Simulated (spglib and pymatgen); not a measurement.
## SmClO in P4/nmm

Space group P4/nmm, origin choice 1 (No. 129); a = b = 3.9884 Å, c = 6.7322 Å, α = β = γ = 90.00°

| atom | site | symmetry | x | y | z |
|---|---|---|---|---|---|
| Sm | 2c | 4mm | 0.5000 | 0.0000 | 0.1721 |
| Cl | 2c | 4mm | 0.0000 | 0.5000 | 0.3722 |
| O | 2a | -4m2 | 0.0000 | 0.0000 | 0.0000 |

Generate every atomic position in the conventional cell.

6 atoms, in fractional coordinates:

```json
[
 {"atom": "Sm", "x": "0.0000", "y": "0.5000", "z": "0.8279"},
 {"atom": "Sm", "x": "0.5000", "y": "0.0000", "z": "0.1721"},
 {"atom": "Cl", "x": "0.0000", "y": "0.5000", "z": "0.3722"},
 {"atom": "Cl", "x": "0.5000", "y": "0.0000", "z": "0.6278"},
 {"atom": "O", "x": "0.0000", "y": "0.0000", "z": "0.0000"},
 {"atom": "O", "x": "0.5000", "y": "0.5000", "z": "0.0000"}
]
```

Coordinates from mp-27823 of the Materials Project (computed, not measured). Worked out with spglib and pymatgen to 0.01 Å.
